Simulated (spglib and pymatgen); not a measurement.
## Nb3NiSe6 in P6₃22

```cif
data_Nb6Ni2Se12
_chemical_formula_sum 'Nb6 Ni2 Se12'
_space_group_name_H-M_alt 'P6322'
_space_group_IT_number 182
_space_group_name_Hall 'P 6c 2c'
_cell_length_a 6.06478
_cell_length_b 6.06478
_cell_length_c 12.59405
_cell_angle_alpha 90.000
_cell_angle_beta 90.000
_cell_angle_gamma 120.000
loop_
_atom_site_label
_atom_site_type_symbol
_atom_site_symmetry_multiplicity
_atom_site_Wyckoff_symbol
_atom_site_fract_x
_atom_site_fract_y
_atom_site_fract_z
_atom_site_occupancy
Nb1 Nb 2 a 0.00000 0.00000 0.00000 1
Nb2 Nb 4 f 0.66667 0.33333 0.00096 1
Ni1 Ni 2 c 0.33333 0.66667 0.25000 1
Se1 Se 12 i 0.33294 0.00179 0.13204 1
```

Q: Decompose the zone-centre vibrations into irreducible representations and say which are IR or Raman active.

A: Point group 622, 20 atoms in the primitive cell, 60 modes. Γ = 4A1 + 6A2 + 5B1 + 5B2 + 10E1 + 10E2. Acoustic: A2 + E1. IR active: 5A2 + 9E1. Raman active: 4A1 + 9E1 + 10E2. Silent: 5B1 + 5B2. (Labels as in phonopy's character tables, standard setting.)

Q: Can this crystal be polar, piezoelectric or chiral, and how many independent tensor components has it?

A: Point group: 622
Centre of inversion: no
Chiral (Sohncke) group: yes
Spontaneous polarisation: forbidden
Dielectric tensor: 2 independent; non-zero ε11, ε22, ε33
Piezoelectric tensor: 1 independent; non-zero d14, d25
Elastic tensor: 5 independent; non-zero C11, C12, C13, C22, C23, C33, C44, C55, C66

(Cartesian frame: a along x, b in the xy plane; Voigt indices.)

Structure: Materials Project mp-1188620, relaxed with DFT. By spglib and pymatgen, symprec 0.01 Å.
